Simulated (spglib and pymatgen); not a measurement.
**TbFeB4: a form to analyse**

Space group Pbam (No. 55); a = 5.9035 Å, b = 11.4335 Å, c = 3.4288 Å, α = 90.00°, β = 90.00°, γ = 90.00°

```tsv
atom	site	symmetry	x	y	z
Tb	4h	..m	0.3732	0.1503	0.5000
Fe	4h	..m	0.3718	0.4164	0.5000
B	4g	..m	0.1122	0.0464	0.0000
B	4g	..m	0.1392	0.4670	0.0000
B	4g	..m	0.0227	0.1901	0.0000
B	4g	..m	0.2198	0.3168	0.0000
```

Question: Which reflections appear in the electron diffraction pattern down [001]?

Answer: one of each Friedel pair, out to 0.52 1/Å (kinematic intensities, thin crystal, no double diffraction; above 0.5 % of the strongest):

```tsv
hkl	g (1/Å)	d (Å)	I (%)
120	0.243	4.107	8.9
1 -2 0	0.243	4.107	8.9
130	0.312	3.202	36
1 -3 0	0.312	3.202	36
040	0.350	2.858	90
210	0.350	2.858	88
2 -1 0	0.350	2.858	88
140	0.389	2.573	35
1 -4 0	0.389	2.573	35
230	0.429	2.334	34
2 -3 0	0.429	2.334	34
150	0.469	2.132	3.9
1 -5 0	0.469	2.132	3.9
310	0.516	1.939	4.4
3 -1 0	0.516	1.939	4.4
060	0.525	1.906	22
```

The structure is the DFT-relaxed one (GGA, GGA+U or r2SCAN) of Materials Project entry mp-1208346. Analysis: spglib and pymatgen, 0.01 Å.
